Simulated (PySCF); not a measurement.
PySCF input (HF/def2-TZVPD):

```python
from pyscf import gto, scf, dft

mol = gto.M(
    atom='''
    Si   -1.11901069   -0.04750301   -0.00875734
    Si    1.11901069    0.04750301    0.00875734
    H    -1.90581673    1.18910976   -0.10200097
    H    -1.79955138   -1.34640597    0.07300289
    H     1.90581673   -1.18910976    0.10200097
    H     1.79955138    1.34640597   -0.07300289
    ''',
    basis='def2-tzvpd',
    charge=1,
    spin=1,
    verbose=4,
)

mf = scf.UHF(mol).density_fit(auxbasis='def2-universal-jkfit')
mf.conv_tol = 1e-9
mf.max_cycle = 100
mf.max_memory = 1500
mf.kernel()
if not mf.converged:
    mf = mf.newton()
    mf.kernel(mf.make_rdm1())
for _ in range(2):
    mo, _, stable, _ = mf.stability(return_status=True)
    if stable:
        break
    mf.kernel(mf.make_rdm1(mo, mf.mo_occ))
mf.analyze()
```

End of the output:

```
Extra cycle  E= -579.890269872279  delta_E= -5.91e-12  |g|= 5.88e-07  |ddm|= 1.91e-06
converged SCF energy = -579.890269872279  <S^2> = 0.760941  2S+1 = 2.0109112
uhf_internal: lowest eigs of H = [0.1732912  0.28080571 0.28207939]
<class 'pyscf.df.df_jk.DFUHF'> wavefunction is stable in the internal stability analysis
**** SCF Summaries ****
Total Energy =                        -579.890269872279191
Nuclear Repulsion Energy =              76.575523131976610
One-electron Energy =                 -949.013460599089626
Two-electron Energy =                  292.547667594833740
Two-electron Coulomb Energy =          334.461282189247186
DFT Exchange-Correlation Energy =      -41.913614594413446
HOMO-LUMO gap [eV] =                     8.667102970681494
**** MO energy ****
                             alpha | beta                alpha | beta
MO #1   energy= -69.0334155520005  | -69.0307654058375  occ= 1 | 1
MO #2   energy= -69.0334109887419  | -69.0307601508665  occ= 1 | 1
MO #3   energy= -6.38301027075457  | -6.37983659187518  occ= 1 | 1
MO #4   energy= -6.38276142492407  | -6.37962951132651  occ= 1 | 1
MO #5   energy= -4.49378094091701  | -4.48581273135186  occ= 1 | 1
MO #6   energy= -4.493614633901    | -4.48468122797198  occ= 1 | 1
MO #7   energy= -4.48664642869131  | -4.48441989807172  occ= 1 | 1
MO #8   energy= -4.48639980255818  | -4.48430520939527  occ= 1 | 1
MO #9   energy= -4.48629377736153  | -4.481459405584    occ= 1 | 1
MO #10  energy= -4.48551382066137  | -4.48131262382744  occ= 1 | 1
MO #11  energy= -0.987492433288198 | -0.947844729799403 occ= 1 | 1
MO #12  energy= -0.876717150699823 | -0.864802040035373 occ= 1 | 1
MO #13  energy= -0.733313668211697 | -0.733332422749848 occ= 1 | 1
MO #14  energy= -0.706417669289687 | -0.709770833338897 occ= 1 | 1
MO #15  energy= -0.674085873401722 | -0.662429945513312 occ= 1 | 1
MO #16  energy= -0.5340908516001   | -0.215580689555752 occ= 1 | 0
MO #17  energy= -0.185560847620946 | -0.121599600397259 occ= 0 | 0
MO #18  energy= -0.0902447120803202 | -0.0795814405461687 occ= 0 | 0
MO #19  energy= -0.0876188641766889 | -0.0773852657649569 occ= 0 | 0
MO #20  energy= -0.0859342618151486 | -0.0744309791100895 occ= 0 | 0
MO #21  energy= -0.0748135493709091 | -0.0587226641582763 occ= 0 | 0
MO #22  energy= -0.0421204347610943 | -0.0288366282550873 occ= 0 | 0
MO #23  energy= -0.041114487683114 | -0.0239891136500378 occ= 0 | 0
MO #24  energy= -0.017391966674759 | -0.0130846364681357 occ= 0 | 0
MO #25  energy= -0.00913460515173422 | -0.00565633616945098 occ= 0 | 0
MO #26  energy= -0.000177265410664502 | 0.000906913702108287 occ= 0 | 0
MO #27  energy= 0.000199437759142503 | 0.002030349108465  occ= 0 | 0
MO #28  energy= 0.00150162526414462 | 0.020752214557767  occ= 0 | 0
MO #29  energy= 0.0309619369828921 | 0.0390773652973696 occ= 0 | 0
MO #30  energy= 0.0341293243368743 | 0.0442953775761447 occ= 0 | 0
MO #31  energy= 0.0698089169612839 | 0.0740043285344036 occ= 0 | 0
MO #32  energy= 0.0862370360007439 | 0.0895162660390755 occ= 0 | 0
MO #33  energy= 0.093619187347916  | 0.0957716148988115 occ= 0 | 0
MO #34  energy= 0.0937751696306052 | 0.11652311345743   occ= 0 | 0
MO #35  energy= 0.113309481472623  | 0.123854410120465  occ= 0 | 0
MO #36  energy= 0.131591938343526  | 0.132306683525553  occ= 0 | 0
MO #37  energy= 0.144676321679329  | 0.145371216622173  occ= 0 | 0
MO #38  energy= 0.153123951998832  | 0.162143745526423  occ= 0 | 0
MO #39  energy= 0.16671707583867   | 0.175710525164236  occ= 0 | 0
MO #40  energy= 0.171681023519472  | 0.179076405974309  occ= 0 | 0
MO #41  energy= 0.172305681529386  | 0.181385300958897  occ= 0 | 0
MO #42  energy= 0.174751895357427  | 0.191211104509456  occ= 0 | 0
MO #43  energy= 0.213162347814826  | 0.217327562685579  occ= 0 | 0
MO #44  energy= 0.214279428931347  | 0.221517098724621  occ= 0 | 0
MO #45  energy= 0.21979844309797   | 0.222162615463602  occ= 0 | 0
MO #46  energy= 0.228302106372464  | 0.245408822068432  occ= 0 | 0
MO #47  energy= 0.237985578883637  | 0.24959914138015   occ= 0 | 0
MO #48  energy= 0.251130076775199  | 0.259316458805171  occ= 0 | 0
MO #49  energy= 0.257129732773647  | 0.271285495278234  occ= 0 | 0
MO #50  energy= 0.276470162116818  | 0.277622170998156  occ= 0 | 0
MO #51  energy= 0.276960425460131  | 0.291268212732993  occ= 0 | 0
MO #52  energy= 0.300576944833681  | 0.303704789382129  occ= 0 | 0
MO #53  energy= 0.320031981984386  | 0.320723464102835  occ= 0 | 0
MO #54  energy= 0.359148553504719  | 0.361876922477951  occ= 0 | 0
MO #55  energy= 0.378130263816169  | 0.379555923620948  occ= 0 | 0
MO #56  energy= 0.388137105460907  | 0.412422245410995  occ= 0 | 0
MO #57  energy= 0.400176928820491  | 0.413928529647528  occ= 0 | 0
MO #58  energy= 0.411698822298839  | 0.416197879828003  occ= 0 | 0
MO #59  energy= 0.417358334043167  | 0.42071462735899   occ= 0 | 0
MO #60  energy= 0.432061801219405  | 0.439118836585912  occ= 0 | 0
MO #61  energy= 0.444236448508796  | 0.453051469197089  occ= 0 | 0
MO #62  energy= 0.476563608930144  | 0.477157842090149  occ= 0 | 0
MO #63  energy= 0.533602643249983  | 0.537474157529818  occ= 0 | 0
MO #64  energy= 0.592862365889491  | 0.60612522675369   occ= 0 | 0
MO #65  energy= 0.636630286013766  | 0.64262212773963   occ= 0 | 0
MO #66  energy= 0.678542669032311  | 0.682156595545424  occ= 0 | 0
MO #67  energy= 0.719716756717354  | 0.725898820113603  occ= 0 | 0
MO #68  energy= 0.771230080134295  | 0.772552652435241  occ= 0 | 0
MO #69  energy= 0.902287737845009  | 0.916900439321861  occ= 0 | 0
MO #70  energy= 0.921447933049729  | 0.940769468489052  occ= 0 | 0
MO #71  energy= 0.949105837225913  | 0.965612659735472  occ= 0 | 0
MO #72  energy= 0.967360523177147  | 0.967359146633772  occ= 0 | 0
MO #73  energy= 0.981833220923289  | 0.999676234190282  occ= 0 | 0
MO #74  energy= 1.02872016628191   | 1.04213668768798   occ= 0 | 0
MO #75  energy= 1.07265994275972   | 1.08531017379599   occ= 0 | 0
MO #76  energy= 1.07313103611453   | 1.08906395373669   occ= 0 | 0
MO #77  energy= 1.08535634473007   | 1.09588562668545   occ= 0 | 0
MO #78  energy= 1.12761125530548   | 1.13661751801789   occ= 0 | 0
MO #79  energy= 1.13530603661425   | 1.14126764816989   occ= 0 | 0
MO #80  energy= 1.15324493801341   | 1.15508454041569   occ= 0 | 0
MO #81  energy= 1.15331953665078   | 1.15947088680525   occ= 0 | 0
MO #82  energy= 1.16821040051227   | 1.16867440965392   occ= 0 | 0
MO #83  energy= 1.17614359842174   | 1.18152501905879   occ= 0 | 0
MO #84  energy= 1.18695890062184   | 1.19832144566966   occ= 0 | 0
MO #85  energy= 1.20150930047384   | 1.21238254793405   occ= 0 | 0
MO #86  energy= 1.21004685309335   | 1.2220017344626    occ= 0 | 0
MO #87  energy= 1.21621866430757   | 1.22439882681687   occ= 0 | 0
MO #88  energy= 1.22022643838269   | 1.24640410176896   occ= 0 | 0
MO #89  energy= 1.31463060740587   | 1.33293767731194   occ= 0 | 0
MO #90  energy= 1.32639659106889   | 1.33383700700273   occ= 0 | 0
MO #91  energy= 1.35145550589914   | 1.3540663910515    occ= 0 | 0
MO #92  energy= 1.48212518037947   | 1.48473513192233   occ= 0 | 0
MO #93  energy= 1.52949489781531   | 1.5327687489138    occ= 0 | 0
MO #94  energy= 1.56835395560453   | 1.56977335553191   occ= 0 | 0
MO #95  energy= 1.58850189731459   | 1.59098319267382   occ= 0 | 0
MO #96  energy= 1.65259090526455   | 1.66618083833054   occ= 0 | 0
MO #97  energy= 1.77905240922433   | 1.77895280765729   occ= 0 | 0
MO #98  energy= 1.87802533074974   | 1.88120495843297   occ= 0 | 0
MO #99  energy= 1.89767136657784   | 1.89954741889514   occ= 0 | 0
MO #100 energy= 1.92086510036691   | 1.92237980831042   occ= 0 | 0
MO #101 energy= 1.93764498788978   | 1.93640229094544   occ= 0 | 0
MO #102 energy= 1.96590391391969   | 1.96631156968471   occ= 0 | 0
MO #103 energy= 1.99557359493259   | 1.99704518843875   occ= 0 | 0
MO #104 energy= 2.04261566107109   | 2.04317487503908   occ= 0 | 0
[...]
```
